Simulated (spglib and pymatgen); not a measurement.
K2MgF4: a form to analyse

Input:

```
K2MgF4
1.0
   -1.97677     1.97677     6.56015
    1.97677    -1.97677     6.56015
    1.97677     1.97677    -6.56015
K Mg F
2 1 4
Direct
  0.64766   0.64766   0.00000
  0.35234   0.35234   0.00000
  0.00000   0.00000   0.00000
  0.50000   0.00000   0.50000
  0.00000   0.50000   0.50000
  0.84753   0.84753   0.00000
  0.15247   0.15247   0.00000
```

Problem. Find the space group, the conventional cell and the occupied Wyckoff positions.

Solution. Tetragonal, point group 4/mmm, Pearson symbol tI14; the primitive cell holds 7 atoms. Sites, in one of the equivalent choices of origin:

Space group I4/mmm (No. 139); a = 3.954 Å, b = 3.954 Å, c = 13.120 Å, α = 90.00°, β = 90.00°, γ = 90.00°

```json
[
 {"atom": "K", "site": "4e", "symmetry": "4mm", "x": "0.0000", "y": "0.0000", "z": "0.3523"},
 {"atom": "Mg", "site": "2a", "symmetry": "4/mmm", "x": "0.0000", "y": "0.0000", "z": "0.0000"},
 {"atom": "F", "site": "4c", "symmetry": "mmm.", "x": "0.0000", "y": "0.5000", "z": "0.0000"},
 {"atom": "F", "site": "4e", "symmetry": "4mm", "x": "0.0000", "y": "0.0000", "z": "0.1525"}
]
```

Coordinates from mp-31212 of the Materials Project (computed, not measured). Worked out with spglib and pymatgen to 0.01 Å.
